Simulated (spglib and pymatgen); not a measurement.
Space group C2/m (No. 12); a = 10.563 Å, b = 10.994 Å, c = 7.756 Å, α = γ = 90.00°, β = 125.35°

```tsv
atom	site	symmetry	x	y	z
Rb	4i	m	0.3140	0.0000	0.4665
La	4g	2	0.0000	0.2987	0.0000
W	4i	m	0.2989	0.5000	0.0683
W	4h	2	0.5000	0.3389	0.5000
O	4i	m	0.0152	0.0000	0.3473
O	8j	1	0.1647	0.1265	0.0509
O	4i	m	0.4184	0.0000	0.0944
O	8j	1	0.2837	0.3733	0.2663
O	8j	1	0.0449	0.2615	0.3559
```

List the strongest reflections for Fe Kα radiation (λ = 1.93735 Å).

Simulated powder pattern, Fe Kα, λ = 1.93735 Å (kinematic, ideal powder, no thermal factors, no anomalous dispersion; the 30 strongest lines at most, above 1 %, up to 2θ = 90°):

| 2θ (°) | d (Å) | I/Imax (%) | hkl |
|---|---|---|---|
| 16.43 | 6.781 | 28 | (110) |
| 17.80 | 6.262 | 46 | (-1 1 1) |
| 21.31 | 5.240 | 39 | (-2 0 1) |
| 29.59 | 3.793 | 23 | (-2 2 1) |
| 33.20 | 3.390 | 100 | (220) |
| 33.95 | 3.318 | 56 | (-3 1 1) |
| 34.11 | 3.303 | 53 | (-1 3 1) |
| 35.67 | 3.163 | 65 | (002) |
| 36.04 | 3.131 | 77 | (-2 2 2) |
| 36.06 | 3.130 | 8.6 | (-3 1 2) |
| 41.56 | 2.730 | 46 | (131) |
| 43.36 | 2.622 | 22 | (-1 3 2) |
| 43.39 | 2.620 | 17 | (-4 0 2) |
| 45.20 | 2.521 | 11 | (041) |
| 46.22 | 2.468 | 10 | (112) |
| 51.52 | 2.229 | 24 | (-2 4 2) |
| 53.46 | 2.154 | 14 | (400) |
| 53.81 | 2.141 | 34 | (311) |
| 55.30 | 2.087 | 18 | (-3 3 3) |
| 60.68 | 1.918 | 9.6 | (222) |
| 61.14 | 1.905 | 9.6 | (-4 0 4) |
| 62.65 | 1.863 | 10 | (-4 4 1) |
| 62.81 | 1.859 | 14 | (-3 5 1) |
| 63.83 | 1.832 | 13 | (060) |
| 66.18 | 1.774 | 14 | (-5 3 3) |
| 66.22 | 1.773 | 20 | (-4 4 3) |
| 67.64 | 1.740 | 27 | (-5 3 1) |
| 72.94 | 1.630 | 18 | (133) |
| 75.32 | 1.586 | 12 | (062) |
| 77.42 | 1.549 | 11 | (351) |

The structure is the DFT-relaxed one (GGA, GGA+U or r2SCAN) of Materials Project entry mp-18605. By spglib and pymatgen, symprec 0.01 Å.
